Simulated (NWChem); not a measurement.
```json
[
 {"": "A", "SMILES": "C[S][AlH2]", "formula": "CH5AlS", "geometry optimised at": "PBE0/def2-SVP"},
 {"": "B", "SMILES": "[O]=[Mo]([F])(=[O])[NH2]", "formula": "MoNH2O2F", "geometry optimised at": "PBE0/def2-SVP"},
 {"": "C", "SMILES": "[SiH2]1C[Si@@H](O)O1", "formula": "CH6O2Si2", "geometry optimised at": "B3LYP/6-31G* (spherical d)"},
 {"": "D", "SMILES": "C[Si@@H](F)[SiH2]F", "formula": "CH6F2Si2", "geometry optimised at": "PBE0/def2-SVP"}
]
```

Task: Rank by dipole moment, lowest first, as NWChem gives it at LC-wPBE (HJS exchange hole, range parameter 0.4 per bohr)/def2-SVP; def2 core potentials past Kr. Flexible species stand in one conformer each, which need not be the lowest.

Result: A (1.56 D), C (2.10 D), D (2.79 D), B (3.89 D)
